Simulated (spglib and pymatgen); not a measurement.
DySiPt in Pnma

```cif
data_Dy4Pt4Si4
_chemical_formula_sum 'Dy4 Si4 Pt4'
_space_group_name_H-M_alt 'Pnma'
_space_group_IT_number 62
_space_group_name_Hall '-P 2ac 2n'
_cell_length_a 6.99434
_cell_length_b 4.27969
_cell_length_c 7.42255
_cell_angle_alpha 90.000
_cell_angle_beta 90.000
_cell_angle_gamma 90.000
loop_
_atom_site_label
_atom_site_type_symbol
_atom_site_symmetry_multiplicity
_atom_site_Wyckoff_symbol
_atom_site_fract_x
_atom_site_fract_y
_atom_site_fract_z
_atom_site_occupancy
Dy1 Dy 4 c 0.49639 0.25000 0.20182 1
Si1 Si 4 c 0.18670 0.75000 0.08714 1
Pt1 Pt 4 c 0.20037 0.25000 0.91533 1
```

Problem. How many optical modes are there at Γ, of which symmetry, and which show in IR and Raman spectra?

Solution. Point group mmm, 12 atoms in the primitive cell, 36 modes. Γ = 6Ag + 3B1g + 6B2g + 3B3g + 3Au + 6B1u + 3B2u + 6B3u. Acoustic: B1u + B2u + B3u. IR active: 5B1u + 2B2u + 5B3u. Raman active: 6Ag + 3B1g + 6B2g + 3B3g. Silent: 3Au. (Labels as in phonopy's character tables, standard setting.)

Problem. Can this crystal be polar, piezoelectric or chiral, and how many independent tensor components has it?

Solution. 
```
Item                                                                                    Value
------------------------  -------------------------------------------------------------------
Point group                                                                               mmm
Centre of inversion                                                                       yes
Chiral (Sohncke) group                                                                     no
Spontaneous polarisation                                                            forbidden
Dielectric tensor                                       3 independent; non-zero ε11, ε22, ε33
Piezoelectric tensor                                                                 all zero
Elastic tensor            9 independent; non-zero C11, C12, C13, C22, C23, C33, C44, C55, C66
```

(Cartesian frame: a along x, b in the xy plane; Voigt indices.)

The structure is the DFT-relaxed one (GGA, GGA+U or r2SCAN) of Materials Project entry mp-20571. Analysis: spglib and pymatgen, 0.01 Å.
